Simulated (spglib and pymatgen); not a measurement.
```
CELL_PARAMETERS angstrom
      3.03861    -1.75032     0.00000
      3.03861     1.75032     0.00000
     -2.11546     0.00000     6.09522
ATOMIC_POSITIONS crystal
  Pb 0.09149 0.09149 0.27371
  Pb 0.90851 0.90851 0.72629
```

**Question.** Compute the reciprocal basis b1, b2, b3 (a_i·b_j = 2π δ_ij).

**Answer.** rows in 1/Å:
```
 1.0339  -1.7949   0.3588
 1.0339   1.7949   0.3588
 0.0000   0.0000   1.0308
```

Zone volume 3.826 Å⁻³.

**Question.** How many irreducible k-points remain of a Γ-centred 15×15×7 mesh, with time reversal?

**Answer.** 424 of 1575.

Structure: Materials Project mp-1057273, relaxed with DFT. Worked out with spglib and pymatgen to 0.01 Å.
